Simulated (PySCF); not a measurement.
Gas-phase reaction: 2 SiHF₂ + SiF₂ → 2 SiHF + SiF₄

Energies from PySCF (xtb for GFN2), thermal terms from the rigid-rotor harmonic-oscillator model, ideal gas at 1 bar. † marks an energy on the PBE0/def2-TZVP geometry and frequencies; other levels use their own. MP2 and CCSD(T) freeze the core. 6-31G* has spherical d functions here. Open shells (unrestricted): SiHF₂ (multiplicity 2); the rest are closed-shell singlets. GFN2 has no spin-polarisation term. B3LYP is the form with VWN-RPA correlation. SiHF₂, SiHF: computed as isolated molecules; such fragments, hydroxides, amides, oligomers or adducts are transient or little studied in the gas. MP2 isn't extrapolated to the basis-set limit; its ΔH°(298 K) is -98.2 kJ in def2-SVP and -95.8 kJ in def2-TZVPP. CCSD(T) isn't extrapolated to the basis-set limit; its ΔH°(298 K) is -120.1 kJ in def2-SVP and -118.8 kJ in def2-TZVPP. The harmonic model lacks anharmonicity and excited electronic states, which grow with temperature; levels with a mode under 35 cm⁻¹ are left out.

| level | ΔE electronic, kJ | ΔH°(298 K), kJ | ΔS°(298 K), J/K | ΔG°(1400 K), kJ |
|---|---|---|---|---|
| B3LYP/6-31G* | -99 | -102 | -39 | -49 |
| BLYP/def2-TZVP† | -76 | -79 | -39 | -27 |
| CCSD(T)/def2-SVP† | -117 | -120 | -39 | -67 |
| CCSD(T)/def2-TZVPP† | -116 | -119 | -39 | -66 |
| GFN2-xTB | -129 | -131 | -34 | -83 |
| HF/def2-TZVP† | -50 | -53 | -39 | 0 |
| MP2/def2-SVP† | -95 | -98 | -39 | -45 |
| PBE0/def2-SVP† | -78 | -81 | -39 | -28 |
| ωB97M-V/def2-TZVP† | -116 | -119 | -39 | -66 |
| ωB97X-V/def2-TZVP† | -97 | -99 | -39 | -47 |
ΔH° is lowest at GFN2-xTB and highest at HF/def2-TZVP†. No reference value is set beside these.
